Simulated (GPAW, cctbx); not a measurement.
# AgTe2Ir: the scripts behind a bonding study

Short scripts, each with its output. The cell comes from substitution in a known structure type and wasn't matched to any measured phase.

**1. Build the all-electron density and subtract free atoms**

```text
cell
1.0
    -2.058488380    3.565406460    0.000000000
    -4.116976760    0.000000000    0.000000000
    -2.058488380    1.188468820    6.995855700
Ir Te Ag
1 2 1
Direct
0.000039270 0.000039270 0.999882180
0.271557860 0.271557860 0.185326410
0.726517140 0.726517140 0.820448580
0.855217850 0.855217850 0.434346450
```

```python
import numpy as np
from ase.io import read
from ase.units import Bohr
from gpaw import GPAW, PW, FermiDirac
from gpaw.calculator import GPAW as OldGPAW
from gpaw.mpi import serial_comm, world
from scipy.special import erfc
from scipy.spatial import cKDTree

atoms = read("cell.vasp")
atoms.calc = GPAW(mode=PW(450), xc="PBE", kpts={"size": (7, 7, 7), "gamma": True},
                 occupations=FermiDirac(0.1), maxiter=120, symmetry={"tolerance": 1e-5}, txt="scf.txt")
atoms.get_potential_energy()
rho = atoms.calc.get_all_electron_density(gridrefinement=2)
moments = atoms.get_magnetic_moments() if atoms.calc.get_number_of_spins() == 2 else np.zeros(len(atoms))
total = atoms.get_magnetic_moment() if moments.any() else 0.0
if world.rank == 0:
    free = OldGPAW(mode=PW(450), xc="PBE", txt=None, communicator=serial_comm)
    neutral = atoms.copy()
    neutral.set_initial_magnetic_moments(None)
    free.initialize(neutral)
    free.set_positions(neutral)
    drho = rho - free.get_all_electron_density(gridrefinement=2)
    # GPAW starts from confined atoms: exchange their smooth part for that of the datasets' free atoms
    h = np.stack(np.meshgrid(*[np.fft.fftfreq(n, 1 / n) for n in drho.shape], indexing="ij"), -1)
    gabs = np.linalg.norm(h @ atoms.cell.reciprocal(), axis=-1)
    tails = np.fft.fftn(free.get_pseudo_density(gridrefinement=2))
    g, form, v0 = np.linspace(0, gabs.max(), 1500), {}, 0
    for e in set(atoms.symbols):
        idx = atoms.symbols.search(e)
        d = free.setups[idx[0]].data
        r, w = d.rgd.r_g * Bohr, d.rgd.r_g**2 * d.rgd.dr_g
        j0 = np.sinc(2 * g[:, None] * r)
        smooth = sum(f * p**2 for f, p in zip(d.f_j, d.phit_jg)) + np.sqrt(4 * np.pi) * d.nct_g
        full = sum(f * p**2 for f, p in zip(d.f_j, d.phi_jg)) + np.sqrt(4 * np.pi) * d.nc_g
        phase = sum(np.exp(-2j * np.pi * h @ s) for s in atoms.get_scaled_positions()[idx])
        tails -= np.interp(gabs, g, j0 @ (smooth * w)) * phase * drho.size / atoms.get_volume()
        form[e] = j0 @ (full * w)
        v0 += 2 * np.pi / 3 * 14.3996 * (full * w * r**2).sum() * len(idx)  # V A^3
    tails *= 0.5 * erfc((gabs - 1.8) / 0.25)  # the tails differ at long wavelengths alone
    drho += np.fft.ifftn(tails).real  # crystal minus superposed spherical free atoms
    np.save("drho.npy", drho)
    dv = atoms.get_volume() / drho.size
    print("grid", drho.shape, " electrons %.3f" % (rho.sum() * dv), " moved by bonding %.3f e" % (abs(drho).sum() * dv / 2))
    pts = np.indices(drho.shape).reshape(3, -1).T / drho.shape @ atoms.cell
    shifts = (np.indices((3, 3, 3)).reshape(3, -1).T - 1) @ atoms.cell
    images = (atoms.positions[None] + shifts[:, None]).reshape(-1, 3)
    dist, idx = cKDTree(images).query(pts, k=4)
    out = drho.ravel()[dist[:, 0] > 0.5]
    print("deformation density beyond 0.5 A of the nuclei: max %.3f, min %.3f e/A^3" % (out.max(), out.min()))
    tie = dist < dist[:, :1] + 1e-4
    q = -np.bincount((idx % len(atoms))[tie], (drho.ravel()[:, None] / tie.sum(1, keepdims=True) * tie)[tie], len(atoms)) * dv
    print("atom        x       y       z   Voronoi charge  moment")
    for a, s, c, m in zip(atoms, atoms.get_scaled_positions(), q, moments):
        print("%-2s%-3d %7.4f %7.4f %7.4f %10.3f %10.2f" % (a.symbol, a.index + 1, *s, c, m))
    np.savez("free.npz", g=g, **form)
    print("mean inner potential of superposed free atoms %.3f V" % (v0 / atoms.get_volume()))
    print("total magnetic moment %.3f muB" % total)
```

```console
$ OMP_NUM_THREADS=1 mpirun -n 4 gpaw python run.py > gpaw.log
```

```text
gpts.py:43: UserWarning: Initial realspace grid (21,21,40) inconsistent with symmetries.
gpts.py:43: UserWarning: Initial realspace grid (21,21,40) inconsistent with symmetries.
gpts.py:43: UserWarning: Initial realspace grid (21,21,40) inconsistent with symmetries.
gpts.py:43: UserWarning: Initial realspace grid (21,21,40) inconsistent with symmetries.
gpts.py:70: UserWarning: Using symmetrized grid: (40,40,40).
gpts.py:70: UserWarning: Using symmetrized grid: (40,40,40).
gpts.py:70: UserWarning: Using symmetrized grid: (40,40,40).
gpts.py:70: UserWarning: Using symmetrized grid: (40,40,40).
grid (80, 80, 80)  electrons 228.000  moved by bonding 0.986 e
deformation density beyond 0.5 A of the nuclei: max 0.378, min -0.517 e/A^3
atom        x       y       z   Voronoi charge  moment
Ir1    0.0000  0.0000  0.9999     -0.291       0.00
Te2    0.2716  0.2716  0.1853      0.070       0.00
Te3    0.7265  0.7265  0.8204      0.132       0.00
Ag4    0.8552  0.8552  0.4343      0.089       0.00
mean inner potential of superposed free atoms 19.581 V
total magnetic moment 0.000 muB
```

Time: 1.7 min on 4 cores of Arm Neoverse N1 (shared host), peak memory 1.5 GiB.

**2. Fourier-transform the difference**

```python
from cctbx import adptbx, crystal, miller, xray
from cctbx.eltbx import tiny_pse
import numpy as np

cs = crystal.symmetry(unit_cell=(4.117, 4.117, 20.9876, 90, 90, 120), space_group_symbol='Hall: R 3 -2"')  # R3m
atoms = [  # label, site, U (iso, or U11 U22 U33 U12 U13 U23 in A^2), occupancy
    ("Ir1", (2/3, 1/3, 0.33329), 0.0000, 1),
    ("Te1", (2/3, 1/3, 0.06178), 0.0000, 1),
    ("Te2", (0, 0, 0.27348), 0.0000, 1),
    ("Ag1", (0, 0, 0.14478), 0.0000, 1),
]
xs = xray.structure(crystal_symmetry=cs)
for label, site, u, occ in atoms:
    u = adptbx.u_cif_as_u_star(cs.unit_cell(), u) if isinstance(u, tuple) else u
    xs.add_scatterer(xray.scatterer(label, site=site, u=u, occupancy=occ))
xs.scattering_type_registry(table="wk1995")
drho = np.load("drho.npy")
T = np.array([[0, -1, 0], [1, 0, 0], [-1, -1, 3]])  # conventional axes in terms of the primitive ones
dF = np.fft.ifftn(drho) * 308.07011  # electrons a conventional cell, indexed by primitive hkl
ms = miller.build_set(cs, anomalous_flag=False, d_min=0.9).sort("resolution")
iam = ms.structure_factors_from_scatterers(xs, algorithm="direct").f_calc()
p1 = xs.expand_to_p1()
z = np.array([tiny_pse.table(sc.scattering_type).atomic_number() for sc in p1.scatterers()])
x = np.array(p1.sites_frac())
free = np.load("free.npz")
print("static structure factors of the conventional cell: F in electrons, V (Mott-Bethe) in volts")
print("   h  k  l      d  |F| table  |F| free   |F| DFT   change   |V| free  |V| DFT  change %")
for h, d, table in list(zip(ms.indices(), ms.d_spacings().data(), iam.data()))[:16]:
    df = dF[tuple(np.rint(np.linalg.solve(T, h)).astype(int))]
    phase = np.exp(2j * np.pi * x @ h)
    f = sum(np.interp(1 / d, free["g"], free[sc.scattering_type]) * p for sc, p in zip(p1.scatterers(), phase))
    fz = (z * phase).sum()
    c = 14.3996 * d * d / (np.pi * cs.unit_cell().volume())
    v0, v1 = abs(fz - f) * c, abs(fz - f - df) * c
    print("%4d%3d%3d %7.4f %9.3f %9.3f %9.3f %8.3f %9.3f %8.3f %8s" % (h + (d, abs(table), abs(f), abs(f + df), abs(f + df) - abs(f), v0, v1, "%.1f" % (100 * (v1 / v0 - 1)) if v0 > 0.02 else "-")))
```

```console
$ python run.py
```

```text
static structure factors of the conventional cell: F in electrons, V (Mott-Bethe) in volts
   h  k  l      d  |F| table  |F| free   |F| DFT   change   |V| free  |V| DFT  change %
   0  0  3  6.9959   229.878   229.932   230.477    0.544     5.621    5.230     -6.9
   1  0  1  3.5151   266.198   266.021   266.628    0.607     5.383    5.278     -1.9
   0  0  6  3.4979   150.654   150.404   150.727    0.323     2.684    2.660     -0.9
   1  0 -2  3.3759   142.559   142.558   142.162   -0.396     4.542    4.617      1.6
   1  0  4  2.9490   322.042   322.215   322.853    0.638     6.876    6.794     -1.2
   1  0 -5  2.7174   121.900   121.667   121.462   -0.205     2.866    2.903      1.3
   0  0  9  2.3320   120.852   120.886   120.360   -0.527     3.433    3.474      1.2
   1  0  7  2.2947   505.800   505.487   504.722   -0.765     9.955   10.015      0.6
   1  0 -8  2.1131   359.235   358.914   358.427   -0.486     6.551    6.583      0.5
   1  1  0  2.0585   527.139   526.837   526.212   -0.625     9.908    9.948      0.4
   1  1  3  1.9748   187.565   187.521   187.076   -0.445     2.914    2.940      0.9
   1  0 10  1.8087    56.536    56.433    56.363   -0.070     0.584    0.586      0.3
   2  0 -1  1.7763   221.960   221.646   220.975   -0.671     3.464    3.495      0.9
   1  1  6  1.7741   126.413   126.095   125.642   -0.453     1.843    1.861      1.0
   2  0  2  1.7575   111.709   111.727   111.867    0.140     2.658    2.648     -0.4
   0  0 12  1.7490   173.535   173.301   172.809   -0.491     2.659    2.678      0.7
```

Time: 0.53 s on 1 core of Arm Neoverse N1 (shared host), peak memory 0.09 GiB.

[Outputs are excerpts: Python notices, other lines and further rows are left out; steps that failed or that the build refused (PBEsol, TPSS) are not shown.]

[Logs are printed without paths, hosts, clocks, repeated set-up lines and the standing remarks that a program may print on its own settings, such as how far it seeks lower states.]
